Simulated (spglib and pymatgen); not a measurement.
**NdTeF in P4/nmm**

Space group P4/nmm, origin choice 1 (No. 129); a = b = 4.213 Å, c = 7.661 Å, α = β = γ = 90.00°

| atom | site | symmetry | x | y | z |
|---|---|---|---|---|---|
| Nd | 2c | 4mm | 0.5000 | 0.0000 | 0.1986 |
| Te | 2c | 4mm | 0.0000 | 0.5000 | 0.3598 |
| F | 2a | -4m2 | 0.0000 | 0.0000 | 0.0000 |

**Question.** Do the factor-group analysis of the Γ-point phonons.

**Answer.** Point group 4/mmm, 6 atoms in the primitive cell, 18 modes. Γ = 2A1g + B1g + 3Eg + 3A2u + 3Eu. Acoustic: A2u + Eu. IR active: 2A2u + 2Eu. Raman active: 2A1g + B1g + 3Eg. Silent: none. (Labels as in phonopy's character tables, standard setting.)

Structure: Materials Project mp-12621, relaxed with DFT. By spglib and pymatgen, symprec 0.01 Å.
